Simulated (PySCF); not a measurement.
Gas-phase reaction: B₂H₆ + 2 BF₂OH → BF(OH)₂ + 3 BH₂F

Method: PySCF energies plus ideal-gas RRHO corrections (1 bar). † marks an energy on the PBE0/def2-TZVP geometry and frequencies; other levels use their own. 6-31G* has spherical d functions here. All species are closed-shell singlets. B3LYP is the form with VWN-RPA correlation. BF₂OH, BF(OH)₂, BH₂F: computed as isolated molecules; such fragments, hydroxides, amides, oligomers or adducts are transient or little studied in the gas.

B3LYP/6-31G* gives ΔH°(298 K) = 151 kJ.

What do PBE/def2-TZVP†, PBE/def2-SVP, B3LYP/def2-TZVP† give?

PBE/def2-TZVP†: 194 kJ; PBE/def2-SVP: 197 kJ; B3LYP/def2-TZVP†: 151 kJ. For scale, ΔH°(298 K) is 151 kJ at this level, 175 kJ at ωB97M-V/def2-TZVP†, and runs from 22 to 261 kJ over the 20 levels computed († marks an energy on the PBE0/def2-TZVP geometry).
